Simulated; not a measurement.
Consider the energy of configuration A over configuration B. The value is E(A) − E(B).

Cell A: a slab of AlN (zinc blende, F-43m) cut along (111), 44 atoms, hexagonal cell of 9.34 Å (75.5 Å²), symmetry P1 within 0.02 Å, 6.5 Å thick under 15 Å of vacuum, in-plane vectors held at the crystal's; planes from bottom to top: H7 | Al9N9 × 2 | Ag, its two faces unlike (dipole correction applied); added, foreign or displaced atoms, above the top plane and below the bottom plane and within the planes: two times NH bound through N to 3 Al at 1.90–1.93 Å; two times NH bound through N to 3 Al at 1.91–1.95 Å; AlN bound through N to 3 Al at 1.85–1.88 Å; NH bound through N to 3 Al at 1.90–1.95 Å; N bound to 4 Al at 1.83–1.94 Å; NH bound through N to 3 Al at 1.89–1.94 Å and others; spin state with PBE: run without spin, k-point mesh 3×3×1.
```yaml
crystal:
  lattice:
    - [9.33913, 0.00000, 0.00000]
    - [-4.66957, 8.08793, 0.00000]
    - [0.00000, 0.00000, 21.58981]
  atoms:
    - { symbol: N, position: [0.00328, 0.99627, 0.41705] }
    - { symbol: Al, position: [0.11061, 0.21837, 0.44869] }
    - { symbol: N, position: [0.11209, 0.22102, 0.53513] }
    - { symbol: Al, position: [0.97869, 0.99917, 0.56771] }
    - { symbol: N, position: [0.99672, 0.32652, 0.41731] }
    - { symbol: Al, position: [0.10970, 0.55508, 0.43999] }
    - { symbol: N, position: [0.11434, 0.56207, 0.52495] }
    - { symbol: Al, position: [0.00575, 0.34540, 0.56696] }
    - { symbol: N, position: [0.00160, 0.67010, 0.41196] }
    - { symbol: Al, position: [0.10097, 0.87875, 0.45563] }
    - { symbol: N, position: [0.09492, 0.87935, 0.54736] }
    - { symbol: Al, position: [0.98303, 0.64183, 0.56466] }
    - { symbol: N, position: [0.32873, 0.99258, 0.44959] }
    - { symbol: Al, position: [0.45277, 0.22434, 0.45115] }
    - { symbol: N, position: [0.44904, 0.23334, 0.54446] }
    - { symbol: Al, position: [0.33225, 0.99902, 0.54343] }
    - { symbol: N, position: [0.32919, 0.32228, 0.41539] }
    - { symbol: Al, position: [0.44390, 0.55140, 0.43435] }
    - { symbol: N, position: [0.44625, 0.55799, 0.51900] }
    - { symbol: Al, position: [0.33856, 0.35628, 0.56722] }
    - { symbol: N, position: [0.33398, 0.66980, 0.41149] }
    - { symbol: Al, position: [0.44460, 0.88074, 0.45507] }
    - { symbol: N, position: [0.45052, 0.87840, 0.54696] }
    - { symbol: Al, position: [0.32508, 0.64053, 0.56361] }
    - { symbol: N, position: [0.65953, 0.99600, 0.41734] }
    - { symbol: Al, position: [0.76886, 0.22270, 0.44721] }
    - { symbol: N, position: [0.77716, 0.22049, 0.53546] }
    - { symbol: Al, position: [0.68726, 0.99961, 0.56666] }
    - { symbol: N, position: [0.65870, 0.32222, 0.41625] }
    - { symbol: Al, position: [0.77050, 0.54178, 0.43432] }
    - { symbol: N, position: [0.78170, 0.56259, 0.52007] }
    - { symbol: Al, position: [0.68438, 0.35583, 0.56439] }
    - { symbol: N, position: [0.66550, 0.66347, 0.40281] }
    - { symbol: Al, position: [0.77427, 0.88287, 0.43677] }
    - { symbol: N, position: [0.77435, 0.88228, 0.52209] }
    - { symbol: Al, position: [0.66441, 0.66143, 0.55122] }
    - { symbol: H, position: [0.02692, 0.99895, 0.37038] }
    - { symbol: H, position: [0.98779, 0.31508, 0.36984] }
    - { symbol: H, position: [0.01822, 0.69555, 0.36534] }
    - { symbol: H, position: [0.32799, 0.29947, 0.36873] }
    - { symbol: H, position: [0.34284, 0.69834, 0.36514] }
    - { symbol: H, position: [0.63869, 0.00466, 0.37105] }
    - { symbol: H, position: [0.66711, 0.66289, 0.35512] }
    - { symbol: Ag, position: [0.59280, 0.52426, 0.65600] }
```

Cell B: a sheet of composition Al18AgH7N18 laid out as a (111) plane of AlN (zinc blende, F-43m), 44 atoms, hexagonal cell of 9.34 Å (75.5 Å²), symmetry P1 within 0.02 Å, 6.4 Å thick under 15 Å of vacuum, in-plane vectors held at the crystal's; planes from bottom to top: H7 | Al9N9 × 2 | Ag, its two faces unlike (dipole correction applied); added, foreign or displaced atoms, above the top plane and below the bottom plane and within the planes: two times NH bound through N to 3 Al at 1.91–1.92 Å; NH bound through N to 3 Al at 1.91 Å; NH bound through N to 3 Al at 1.90 Å; N bound to 4 Al at 1.83–2.10 Å; two times NH bound through N to 3 Al at 1.91–1.93 Å; NH bound through N to 3 Al at 1.90–1.92 Å and others; a model cell; partly filled levels (a metallic host or states in the gap) with PBE; spin state with PBE: net moment 0.2 μB a cell, k-point mesh 3×3×1.
```yaml
crystal:
  lattice:
    - [9.33913, 0.00000, 0.00000]
    - [-4.66957, 8.08793, 0.00000]
    - [0.00000, 0.00000, 21.65918]
  atoms:
    - { symbol: N, position: [0.00042, 0.99700, 0.41156] }
    - { symbol: Al, position: [0.11221, 0.22085, 0.43971] }
    - { symbol: N, position: [0.11392, 0.22008, 0.52471] }
    - { symbol: Al, position: [0.98619, 0.00647, 0.56353] }
    - { symbol: N, position: [0.99839, 0.33259, 0.41335] }
    - { symbol: Al, position: [0.11101, 0.55738, 0.44151] }
    - { symbol: N, position: [0.11207, 0.55916, 0.52689] }
    - { symbol: Al, position: [0.01787, 0.33742, 0.56574] }
    - { symbol: N, position: [0.99771, 0.66914, 0.41552] }
    - { symbol: Al, position: [0.10418, 0.88670, 0.45011] }
    - { symbol: N, position: [0.09901, 0.88709, 0.53998] }
    - { symbol: Al, position: [0.00150, 0.66180, 0.56707] }
    - { symbol: N, position: [0.32966, 0.99602, 0.44165] }
    - { symbol: Al, position: [0.44111, 0.22257, 0.44725] }
    - { symbol: N, position: [0.43971, 0.22877, 0.54044] }
    - { symbol: Al, position: [0.33143, 0.99859, 0.53856] }
    - { symbol: N, position: [0.33285, 0.32746, 0.40824] }
    - { symbol: Al, position: [0.44353, 0.55356, 0.43338] }
    - { symbol: N, position: [0.44309, 0.55393, 0.51728] }
    - { symbol: Al, position: [0.33004, 0.34788, 0.56279] }
    - { symbol: N, position: [0.33349, 0.67150, 0.41071] }
    - { symbol: Al, position: [0.44662, 0.88651, 0.44962] }
    - { symbol: N, position: [0.45376, 0.88637, 0.53931] }
    - { symbol: Al, position: [0.33225, 0.65341, 0.56246] }
    - { symbol: N, position: [0.66498, 0.00098, 0.41560] }
    - { symbol: Al, position: [0.78036, 0.22074, 0.44845] }
    - { symbol: N, position: [0.78696, 0.22060, 0.53756] }
    - { symbol: Al, position: [0.68522, 0.99392, 0.56771] }
    - { symbol: N, position: [0.66644, 0.33242, 0.43864] }
    - { symbol: Al, position: [0.77676, 0.55823, 0.44598] }
    - { symbol: N, position: [0.78183, 0.56648, 0.53492] }
    - { symbol: Al, position: [0.66952, 0.33616, 0.53700] }
    - { symbol: N, position: [0.66851, 0.66410, 0.40685] }
    - { symbol: Al, position: [0.77575, 0.88490, 0.43807] }
    - { symbol: N, position: [0.77535, 0.88058, 0.52275] }
    - { symbol: Al, position: [0.65332, 0.66479, 0.56071] }
    - { symbol: H, position: [0.01112, 0.99030, 0.36444] }
    - { symbol: H, position: [0.98706, 0.32860, 0.36596] }
    - { symbol: H, position: [0.99675, 0.67990, 0.36820] }
    - { symbol: H, position: [0.33481, 0.31145, 0.36131] }
    - { symbol: H, position: [0.33405, 0.69105, 0.36389] }
    - { symbol: H, position: [0.65502, 0.00924, 0.36853] }
    - { symbol: H, position: [0.68087, 0.65960, 0.35975] }
    - { symbol: Ag, position: [0.44773, 0.56594, 0.65410] }
```

Computed with an electronic-structure code (plane waves, PAW), its PAW set soft_1, cutoff 420 eV, 500 eV for r2SCAN. The structures are at rest with PBE, within the held lattices; other levels are single points on them. HSE06 runs on coarser k-point meshes, mended by the PBE difference between the two meshes. Some cells are metallic or hold partly filled levels, where a hybrid on a coarse mesh is less sure. Neutral cells; Fermi-Dirac smearing of at most 0.05 eV in the solids, energies taken to zero width. The lattices are those relaxed with PBE or held as stated, so at other levels the solids can be strained, which adds to the spread. Larger cells are relaxed from a start prepared with the learned potential CHGNet, on a coarser mesh till forces fall under 0.03 eV/Å, which some starts already meet. A dispersion term (D3(BJ), or D4 for r2SCAN) was computed beside these levels and is taken off wherever the name lacks it. Space groups of crystals are read within 0.01 Å. Nuclei at rest; no vibrational terms. The structures are the rest points that the relaxations reached, not proven lowest. Spin states are those reached from the starting moments, not proven ground states. No correction for cell size. The state moves with the level: B has a net moment of 0.0 μB with r2SCAN and 0.2 μB with PBE. The state moves with the level: B has a net moment of 0.4 μB with HSE06 and 0.2 μB with PBE.

### Question
Estimate the value that PBE returns for this input.

### Answer
0.07 eV for A less B, so B lies lower.

### Question
How does the value move with the functional?

### Answer
```
Level   value (eV)  less PBE
------  ----------  --------
r2SCAN        0.33      0.26
HSE06         0.26      0.19
```

The levels shown span 0.26 eV, from PBE (0.07) to r2SCAN (0.33).

The program is a code for electronic structure.
